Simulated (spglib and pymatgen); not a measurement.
Simulated powder pattern, Cu Kα, λ = 1.54184 Å (kinematic, ideal powder, no thermal factors, no anomalous dispersion; the 14 strongest lines at most, above 1 %, up to 2θ = 90°):

```tsv
2θ (°)	I/Imax (%)
23.33	21
23.76	8.8
33.87	18
34.83	100
35.14	45
40.57	9.3
40.73	31
41.52	50
54.86	25
55.70	9.0
67.59	11
68.96	12
70.34	13
71.26	8.5
```

**Question.** Which structure gives this pattern?
(A) HoZn12, I4/mmm (No. 139), a = b = 8.7924 Å, c = 5.0607 Å, α = β = γ = 90.00°
(B) HoZn2, Imma (No. 74), a = 4.4307 Å, b = 6.9852 Å, c = 7.4895 Å, α = β = γ = 90.00°
(C) ZnS, P3m1 (No. 156), a = b = 3.8063 Å, c = 24.9110 Å, α = β = 90.00°, γ = 120.00°
(D) ZnS, P3m1 (No. 156), a = b = 3.8051 Å, c = 24.9159 Å, α = β = 90.00°, γ = 120.00°

**Answer.** B, HoZn2, Imma (No. 74), a = 4.4307 Å, b = 6.9852 Å, c = 7.4895 Å, α = β = γ = 90.00°

Other candidates: ZnS, DFT-relaxed, Materials Project mp-556395; ZnS, DFT-relaxed, Materials Project mp-556005; HoZn12, DFT-relaxed, Materials Project mp-1103837.

The structure is the DFT-relaxed one (GGA, GGA+U or r2SCAN) of Materials Project entry mp-2041. Worked out with spglib and pymatgen to 0.01 Å.
